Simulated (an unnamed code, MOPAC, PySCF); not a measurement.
Isomers of C2H6O2Si: 1 is O=C(O)C[SiH3], 2 is COC(=O)[SiH3]; one conformer of each (the lowest of an xTB search), B3LYP-D3(BJ)/def2-TZVP minima.
Isomer 1 (charge 0, multiplicity 1):
```json
[
 {"atom": "O", "x (Å)": "-1.6855", "y (Å)": "-0.3009", "z (Å)": "1.4114"},
 {"atom": "C", "x (Å)": "-1.2388", "y (Å)": "-0.2029", "z (Å)": "0.2974"},
 {"atom": "O", "x (Å)": "-1.8677", "y (Å)": "0.5032", "z (Å)": "-0.6763"},
 {"atom": "C", "x (Å)": "0.0536", "y (Å)": "-0.7804", "z (Å)": "-0.1797"},
 {"atom": "Si", "x (Å)": "1.5025", "y (Å)": "0.4300", "z (Å)": "0.0265"},
 {"atom": "H", "x (Å)": "-2.6731", "y (Å)": "0.8702", "z (Å)": "-0.2795"},
 {"atom": "H", "x (Å)": "0.2726", "y (Å)": "-1.6702", "z (Å)": "0.4096"},
 {"atom": "H", "x (Å)": "-0.0126", "y (Å)": "-1.0475", "z (Å)": "-1.2349"},
 {"atom": "H", "x (Å)": "2.7363", "y (Å)": "-0.2517", "z (Å)": "-0.4262"},
 {"atom": "H", "x (Å)": "1.2748", "y (Å)": "1.6376", "z (Å)": "-0.7965"},
 {"atom": "H", "x (Å)": "1.6379", "y (Å)": "0.8125", "z (Å)": "1.4482"}
]
```
Isomer 2 (charge 0, multiplicity 1):
```json
[
 {"atom": "C", "x (Å)": "-2.0273", "y (Å)": "0.0109", "z (Å)": "-0.4219"},
 {"atom": "O", "x (Å)": "-0.6400", "y (Å)": "0.3706", "z (Å)": "-0.5798"},
 {"atom": "C", "x (Å)": "0.2359", "y (Å)": "-0.2951", "z (Å)": "0.2007"},
 {"atom": "O", "x (Å)": "-0.0908", "y (Å)": "-1.1448", "z (Å)": "0.9925"},
 {"atom": "Si", "x (Å)": "2.0653", "y (Å)": "0.2341", "z (Å)": "-0.0629"},
 {"atom": "H", "x (Å)": "-2.5723", "y (Å)": "0.6389", "z (Å)": "-1.1204"},
 {"atom": "H", "x (Å)": "-2.1731", "y (Å)": "-1.0431", "z (Å)": "-0.6546"},
 {"atom": "H", "x (Å)": "-2.3520", "y (Å)": "0.1978", "z (Å)": "0.6007"},
 {"atom": "H", "x (Å)": "2.8056", "y (Å)": "-0.9749", "z (Å)": "-0.4794"},
 {"atom": "H", "x (Å)": "2.5660", "y (Å)": "0.7111", "z (Å)": "1.2429"},
 {"atom": "H", "x (Å)": "2.1827", "y (Å)": "1.2945", "z (Å)": "-1.0848"}
]
```

No zero-point or thermal terms.

Rows in 3-21G carry no dispersion term and start afresh at each structure. The state that PM3 reach isn't checked.

The values were computed with the unnamed code (Gaussian basis) for Hartree–Fock, density functionals and correlated methods; MOPAC for PM3 (differences of heats of formation); PySCF for 3-21G rows, the dispersion terms.

**Question.** One of these levels gives 59.8 kJ/mol for the electronic energy of isomer 2 less that of isomer 1. Name it.
A) BLYP-D3(BJ)/def2-TZVPP
B) PM3
C) wB97X-V/def2-TZVPP
D) HF/3-21G

**Answer.** D, HF/3-21G. The others give 54.5 (PM3), 70.3 (BLYP-D3(BJ)/def2-TZVPP), 82.1 (wB97X-V/def2-TZVPP)

The unnamed code is a program for electronic structure.
